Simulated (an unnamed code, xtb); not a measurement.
One start, two levels: C2Al3, start arrangement: planar ring, atoms in the order Al-C-Al-C-Al.

```xyz
5

Al    -0.0923     1.2869    -1.1813
C     -1.6084     0.6843     0.0707
Al    -0.9017    -0.8640     1.2249
C      1.0511    -1.2183     0.6863
Al     1.5513     0.1111    -0.8008
```
Charge 0, spin multiplicity 2.

With GFN2-xTB in xtb 6.7.1 the first stationary point (minimum) lies 85.8 kcal/mol below the start; the atoms rearrange to a network that is planar, 7 bonds (2 Al with 3 neighbours, 1 Al with 4 neighbours, 2 C with 2 neighbours); point group C2v.

Task: What does B3LYP (VWN5)-D3(BJ)/def2-TZVP, unrestricted as run in the unnamed code give from the same start?

Result: A different structure: the first stationary point (minimum) lies 60.9 kcal/mol below the start; the network of the start is kept, and the end is planar, 5 bonds (3 Al with 2 neighbours, 2 C with 2 neighbours); point group C2v.
Bond lengths (Å): Al1–C2 1.889, Al1–Al5 2.839, C2–Al3 1.844, Al3–C4 1.844, C4–Al5 1.889; angles (°): C2–Al1–Al5 98.3, Al1–C2–Al3 104.9, C2–Al3–C4 133.4, Al3–C4–Al5 104.9, Al1–Al5–C4 98.3. The multiplicity was held at 2; other spin states were not compared, and one may lie lower.
GFN2-xTB: This xTB method has no spin polarisation; the multiplicity only sets the occupations.
B3LYP (VWN5)-D3(BJ): Another start of this set ends 107.9 kcal/mol lower at this level (planar, 5 bonds (2 Al with 1 neighbour, 1 Al with 2 neighbours, 2 C with 3 neighbours); C2v).
B3LYP (VWN5)-D3(BJ): <S²> is 1.94 against 0.75 for a pure state, so the energy is that of a mixture of spin states. Bonds are judged by distance (1.2 times the sum of covalent radii, 1.32 for bridging hydrogen, 1.5 where pieces are held stiffly; atoms across a flat four-ring of two O, N, S or halogen bridges, and doubly bridged s-block atoms, are not joined).
